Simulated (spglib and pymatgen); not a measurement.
## Sm(FeGe)2 structure problem

An unreduced description of a crystal follows.

```cif
data_Fe2Ge2Sm
_chemical_formula_sum 'Fe2 Ge2 Sm1'
_space_group_name_H-M_alt 'P 1'
_space_group_IT_number 1
_cell_length_a 6.13218
_cell_length_b 5.61330
_cell_length_c 16.59562
_cell_angle_alpha 90.000
_cell_angle_beta 151.200
_cell_angle_gamma 117.238
loop_
_space_group_symop_operation_xyz
  'x, y, z'
loop_
_atom_site_label
_atom_site_type_symbol
_atom_site_fract_x
_atom_site_fract_y
_atom_site_fract_z
_atom_site_occupancy
Fe1 Fe 0.50615 0.63189 0.08348 1
Fe2 Fe 0.50615 0.13189 0.08348 1
Ge1 Ge 0.27357 0.26560 0.58348 1
Ge2 Ge 0.73873 0.49818 0.58348 1
Sm1 Sm 0.50615 0.88189 0.58348 1
```

### Question
Determine the space group and list the independent atoms.

### Answer
Tetragonal, point group 4/mmm, Pearson symbol tI10; the primitive cell holds 5 atoms. Sites, in one of the equivalent choices of origin:

Space group I4/mmm (No. 139); a = b = 3.9692 Å, c = 10.9044 Å, α = β = γ = 90.00°

| atom | site | symmetry | x | y | z |
|---|---|---|---|---|---|
| Sm | 2a | 4/mmm | 0.0000 | 0.0000 | 0.0000 |
| Fe | 4d | -4m2 | 0.0000 | 0.5000 | 0.2500 |
| Ge | 4e | 4mm | 0.0000 | 0.0000 | 0.3837 |

Structure: Materials Project mp-22349, relaxed with DFT. Analysis: spglib and pymatgen, 0.01 Å.
